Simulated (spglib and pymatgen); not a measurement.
**Be5Co: a form to analyse**

```yaml
crystal:
  lattice:
    - [0.00000, 2.88393, 2.88393]
    - [2.88393, 0.00000, 2.88393]
    - [2.88393, 2.88393, 0.00000]
  atoms:
    - { symbol: Be, position: [0.75000, 0.75000, 0.75000] }
    - { symbol: Be, position: [0.37443, 0.37443, 0.37443] }
    - { symbol: Be, position: [0.87671, 0.37443, 0.37443] }
    - { symbol: Be, position: [0.37443, 0.87671, 0.37443] }
    - { symbol: Be, position: [0.37443, 0.37443, 0.87671] }
    - { symbol: Co, position: [0.00000, 0.00000, 0.00000] }
```

Compute the reciprocal basis b1, b2, b3 (a_i·b_j = 2π δ_ij).

rows in 1/Å:
```
-1.0893   1.0893   1.0893
 1.0893  -1.0893   1.0893
 1.0893   1.0893  -1.0893
```

Zone volume 5.171 Å⁻³.

Reduce the Γ-centred 8×8×8 Monkhorst–Pack mesh by symmetry and time reversal: how many points are left?

29 of 512.

Give a standard band path and its points in this reciprocal basis.

This is not unique; one that fits is the path of Hinuma et al. (seekpath, lattice type cF2): Γ–X, X–U, K–Γ, Γ–L, L–W, W–X.

```csv
point,k1,k2,k3
Γ,0.0000,0.0000,0.0000
X,0.5000,0.0000,0.5000
U,0.6250,0.2500,0.6250
K,0.3750,0.3750,0.7500
L,0.5000,0.5000,0.5000
W,0.5000,0.2500,0.7500
```

Coordinates from mp-1071690 of the Materials Project (computed, not measured). Worked out with spglib and pymatgen to 0.01 Å.
